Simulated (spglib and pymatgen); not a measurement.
```yaml
crystal:
  lattice:
    - [8.12706, 0.00000, 0.00000]
    - [0.00000, 4.05282, 0.00000]
    - [-0.00714, 0.00000, 8.07084]
  atoms:
    - { symbol: Nd, position: [0.27587, 0.71053, 0.62949] }
    - { symbol: Nd, position: [0.72413, 0.28947, 0.37051] }
    - { symbol: Nd, position: [0.72413, 0.21053, 0.87051] }
    - { symbol: Nd, position: [0.27587, 0.78947, 0.12949] }
    - { symbol: S, position: [0.00273, 0.15405, 0.60677] }
    - { symbol: S, position: [0.99727, 0.84595, 0.39323] }
    - { symbol: S, position: [0.99727, 0.65405, 0.89323] }
    - { symbol: S, position: [0.00273, 0.34595, 0.10677] }
    - { symbol: S, position: [0.63284, 0.76116, 0.12555] }
    - { symbol: S, position: [0.36716, 0.23884, 0.87445] }
    - { symbol: S, position: [0.36716, 0.26116, 0.37445] }
    - { symbol: S, position: [0.63284, 0.73884, 0.62555] }
```

Q: Convert this structure to an XYZ file.

A: 
```xyz
12
Lattice="8.1271 0.0000 0.0000 0.0000 4.0528 0.0000 -0.0071 0.0000 8.0708" Properties=species:S:1:pos:R:3 pbc="T T T"
Nd     2.2375     2.8797     5.0805
Nd     5.8824     1.1732     2.9903
Nd     5.8788     0.8532     7.0257
Nd     2.2411     3.1996     1.0451
S      0.0179     0.6243     4.8971
S      8.1021     3.4285     3.1737
S      8.0985     2.6507     7.2091
S      0.0214     1.4021     0.8617
S      5.1422     3.0848     1.0133
S      2.9777     0.9680     7.0575
S      2.9813     1.0584     3.0221
S      5.1387     2.9944     5.0487
```

Structure: Materials Project mp-13568, relaxed with DFT. By spglib and pymatgen, symprec 0.01 Å.
